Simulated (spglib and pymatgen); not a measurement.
**CeMg2Cu9: one structure**

```
CELL_PARAMETERS angstrom
      5.04188     0.00000     0.00000
     -2.52094     4.36640     0.00000
      0.00000     0.00000    16.14122
ATOMIC_POSITIONS crystal
  Ce 0.66667 0.33333 0.25000
  Ce 0.33333 0.66667 0.75000
  Mg 0.66667 0.33333 0.03153
  Mg 0.33333 0.66667 0.96847
  Mg 0.33333 0.66667 0.53153
  Mg 0.66667 0.33333 0.46847
  Cu 0.00000 0.00000 0.50000
  Cu 0.00000 0.00000 0.00000
  Cu 0.00000 0.00000 0.75000
  Cu 0.00000 0.00000 0.25000
  Cu 0.66667 0.33333 0.75000
  Cu 0.33333 0.66667 0.25000
  Cu 0.33585 0.16793 0.62250
  Cu 0.66415 0.83207 0.37750
  Cu 0.16793 0.33585 0.12250
  Cu 0.83207 0.66415 0.87750
  Cu 0.83207 0.16793 0.62250
  Cu 0.16793 0.83207 0.37750
  Cu 0.66415 0.83207 0.12250
  Cu 0.33585 0.16793 0.87750
  Cu 0.83207 0.66415 0.62250
  Cu 0.16793 0.33585 0.37750
  Cu 0.16793 0.83207 0.12250
  Cu 0.83207 0.16793 0.87750
```

Q: Give the reciprocal lattice vectors (with 2π) and the volume of the Brillouin zone.

A: rows in 1/Å:
```
1.2462  0.7195  0.0000
0.0000  1.4390  0.0000
0.0000  0.0000  0.3893
```

Zone volume 0.6981 Å⁻³.

Q: How many irreducible k-points remain of a Γ-centred 8×8×2 mesh, with time reversal?

A: 20 of 128.

Q: Which high-symmetry points and path would a band plot use?

A: This is not unique; one that fits is the path of Hinuma et al. (seekpath, lattice type hP2): Γ–M, M–K, K–Γ, Γ–A, A–L, L–H, H–A, L–M, H–K.

```
point      k1      k2      k3
-----  ------  ------  ------
Γ      0.0000  0.0000  0.0000
M      0.5000  0.0000  0.0000
K      0.3333  0.3333  0.0000
A      0.0000  0.0000  0.5000
L      0.5000  0.0000  0.5000
H      0.3333  0.3333  0.5000
```

The structure is the DFT-relaxed one (GGA, GGA+U or r2SCAN) of Materials Project entry mp-542934. (spglib and pymatgen; tolerance 0.01 Å.)
